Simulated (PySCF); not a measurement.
```xyz
3

Al     0.0000     0.5490     0.0000
H     -1.3740    -0.2745     0.0000
H      1.3740    -0.2745     0.0000
```

Charge 0, multiplicity 2.

### Question
Give the Mulliken and meta-Löwdin atomic charges from PySCF 2.14.0 with PBE0-D4/def2-TZVP.

### Answer

```json
[
 {"atom": "Al1", "Mulliken (e)": "0.18", "meta-Löwdin (e)": "0.26"},
 {"atom": "H2", "Mulliken (e)": "-0.09", "meta-Löwdin (e)": "-0.13"},
 {"atom": "H3", "Mulliken (e)": "-0.09", "meta-Löwdin (e)": "-0.13"}
]
```
